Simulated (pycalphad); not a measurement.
Computed with pycalphad from the COST 507 light-alloy database (1999), at 1 atm. The database dates from 1999; later assessments differ in places, in temperatures and in the compounds included. Amounts are mole fractions of atoms.

Task: Give the equilibrium state of Al-4.95W (at.%) at 975 K.

Result: LIQUID, fraction 0.704, with 0.03 W at.%; AL5W, fraction 0.296, with 16.7 W at.%.

Task: Give the equilibrium state of Al-4.95W (at.%) at 725 K.

Result: AL12W, fraction 0.643, with 7.7 W at.%; FCC_A1, fraction 0.357, with <0.01 W at.%.

Database names, with the compositions (at.%) that they take in these runs: AL5W: Al 83 W 17; AL12W: Al 92 W 8. FCC_A1 is fcc.
